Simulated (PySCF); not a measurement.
Gas-phase reaction: GeH₂ + N₂H₂ → GeH₄ + 2 N

Energies from PySCF, thermal terms from the rigid-rotor harmonic-oscillator model, ideal gas at 1 bar. † marks an energy on the PBE0/def2-TZVP geometry and frequencies; other levels use their own. MP2 freezes the core. Open shells (unrestricted): N (multiplicity 4); the rest are closed-shell singlets. Ge: all electrons, no relativistic terms. GeH₂: computed as isolated molecules; such fragments, hydroxides, amides, oligomers or adducts are transient or little studied in the gas. MP2 isn't extrapolated to the basis-set limit.

```tsv
level	ΔH°(298 K), kJ
M06-2X/def2-TZVP†	…
MP2/def2-SVP†	481
PBE/def2-TZVP†	…
PBE0/def2-SVP†	574
PBE0/def2-TZVP	…
LDA/def2-TZVP†	766
```

Problem. Fill in the missing entries.

Solution. 
- M06-2X/def2-TZVP†, ΔH°(298 K), kJ: 575
- PBE/def2-TZVP†, ΔH°(298 K), kJ: 665
- PBE0/def2-TZVP, ΔH°(298 K), kJ: 577
